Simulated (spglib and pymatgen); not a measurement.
Space group R-3m, hexagonal axes (No. 166); a = b = 5.362 Å, c = 13.017 Å, α = β = 90.00°, γ = 120.00°

| atom | site | symmetry | x | y | z |
|---|---|---|---|---|---|
| Co | 9d | .2/m | 0.5000 | 0.5000 | 0.5000 |
| Sn | 3b | -3m | 0.0000 | 0.0000 | 0.5000 |
| Sn | 3a | -3m | 0.0000 | 0.0000 | 0.0000 |
| S | 6c | 3m | 0.0000 | 0.0000 | 0.2805 |

Problem. List the strongest reflections for Cu Kα radiation (λ = 1.54184 Å).

Solution. Simulated powder pattern, Cu Kα, λ = 1.54184 Å (kinematic, ideal powder, no thermal factors, no anomalous dispersion; the 30 strongest lines at most, above 1 %, up to 2θ = 90°):

```
2θ (°)  d (Å)  I/Imax (%)                    hkl
------  -----  ----------  ---------------------
20.30   4.374          11             (1 0 -1 1)
20.47   4.339          34                 (0003)
23.53   3.780          38             (0 1 -1 2)
33.42   2.681          76             (1 1 -2 0)
33.63   2.665          64             (1 0 -1 4)
39.42   2.286          32             (0 2 -2 1)
39.51   2.281          15             (1 1 -2 3)
41.28   2.187          96             (2 0 -2 2)
41.63   2.170          37                 (0006)
48.14   1.890         100             (0 2 -2 4)
52.83   1.733          19             (2 0 -2 5)
53.05   1.726         5.0             (1 0 -1 7)
54.12   1.695         9.2             (1 2 -3 2)
54.40   1.687          15             (1 1 -2 6)
59.74   1.548          14             (3 0 -3 0)
59.87   1.545          23             (2 1 -3 4)
60.27   1.536         7.5             (0 1 -1 8)
64.42   1.446         3.6                 (0009)
70.21   1.341          33             (2 2 -4 0)
70.69   1.333          25             (2 0 -2 8)
74.01   1.281         5.0             (2 2 -4 3)
75.20   1.263         3.5             (3 1 -4 2)
75.44   1.260         5.6  (3 0 -3 6)+(0 3 -3 6)
75.91   1.253         4.6            (1 0 -1 10)
80.14   1.198          10             (1 3 -4 4)
80.49   1.193         6.6             (1 2 -3 8)
84.83   1.143          11             (0 4 -4 2)
85.06   1.140          26             (2 2 -4 6)
85.52   1.135          16            (0 2 -2 10)
89.66   1.093          16             (4 0 -4 4)
```

Structure: Materials Project mp-19807, relaxed with DFT. Worked out with spglib and pymatgen to 0.01 Å.
